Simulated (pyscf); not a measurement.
Structures and frequencies: ωB97X-D3(BJ)/def2-SVP in PySCF.

Q: H₂N–Si•(NH₂)–I (SMILES N[Si](N)I) + NH₂• (SMILES [NH2]) -> H₂N–SiH(NH₂)–I (SMILES N[SiH](N)I) + NH (SMILES [NH]) [triplet]
Surface: triplet. Broken: H–N. Formed: H–Si. Give ΔE‡ and ΔE from ωB97M-D3(BJ)/def2-TZVP, relative to the separated reactants.

A: ΔE‡ = 47.1 kJ/mol, ΔE = +9.0 kJ/mol. Zero-point energy shifts the barrier by -9.8 kJ/mol. It is a hydrogen abstraction, with an imaginary mode of 1538i cm⁻¹. On the reactant side the descent ends in a complex (not fully relaxed), 22.2 kJ/mol under the separated species and 71.2 kJ/mol under the saddle at ωB97X-D3(BJ)/def2-TZVP. H₂N–Si•(NH₂)–I + NH₂• also meet on a surface of lower spin, which isn't treated here. This is the saddle that the search found; another between the same sides may lie lower. The angle at the transferred H is 169°. Elements past Kr carry the def2 core potentials, without spin-orbit coupling.
